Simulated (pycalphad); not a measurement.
Source of the numbers: pycalphad with the COST 507 light-alloy database (1999); pressure 1 atm. The database dates from 1999; later assessments differ in places, in temperatures and in the compounds included. Diffusion is slow at the low end, where real alloys seldom reach equilibrium.

Molar enthalpy of Al-14.93Mg-0.19Cu (at.%) in equilibrium (SER reference):

| T (K) | H (kJ/mol) | phases |
|---|---|---|
| 1100 | 32.55 | LIQUID |
| 1050 | 30.95 | LIQUID |
| 1000 | 29.34 | LIQUID |
| 950 | 27.74 | LIQUID |
| 900 | 26.14 | LIQUID |
| 875 | 25.35 | LIQUID |
| 850 | 22.94 | LIQUID + FCC_A1 |
| 800 | 17.27 | FCC_A1 + LIQUID |
| 750 | 13.91 | FCC_A1 + LIQUID |
| 725 | 12.65 | FCC_A1 + TAU |
| 700 | 11.77 | FCC_A1 + TAU |
| 650 | 9.94 | FCC_A1 + ALMG_BETA + TAU |
| 600 | 8.18 | FCC_A1 + ALMG_BETA + TAU |
| 550 | 6.55 | FCC_A1 + ALMG_BETA + TAU |
| 500 | 5.00 | FCC_A1 + ALMG_BETA + TAU |
| 450 | 3.53 | FCC_A1 + ALMG_BETA + TAU |
| 400 | 2.13 | FCC_A1 + ALMG_BETA + TAU |
| 350 | 0.78 | FCC_A1 + ALMG_BETA + TAU |

Cooling from 875 K to 725 K, across the freezing range, releases 12.7 kJ/mol, or 477 J/g. The slope is 31 J/(mol K) in the liquid and 35 J/(mol K) just below the solidus, where it includes any heat of precipitation. Liquidus 860 K, solidus 731 K. Changes were sought between steps of 25 K, so a narrower field can be missed.

Database names, with the compositions (at.%) that they take in these runs: TAU: Al 55-57 Mg 40 Cu 4; ALMG_BETA: Al 61 Mg 39. FCC_A1 is fcc.
